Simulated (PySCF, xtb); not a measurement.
Cl2F2HMoN, SMILES [NH]=[Mo]([F])([F])([Cl])[Cl], multiplicity 1.

Harmonic wavenumbers (cm⁻¹) from GFN2-xTB (xtb 6.7.1) at its own minimum, in rising order: 74, 149, 180, 239, 259, 264, 266, 266, 311, 441, 517, 598, 605, 1024, 3457.

**Question.** What does PySCF 2.14.0 with PBE0-D3(BJ)/def2-SVP give at its own minimum? (An estimate is asked for; the answer gives what the named calculation found.)

**Answer.** 80, 161, 214, 232, 240, 273, 284, 351, 408, 484, 585, 661, 717, 1121, 3642. Paired by order, the mean absolute difference is 57 cm⁻¹ and the zero-point energies are 12.4 and 13.5 kcal/mol.
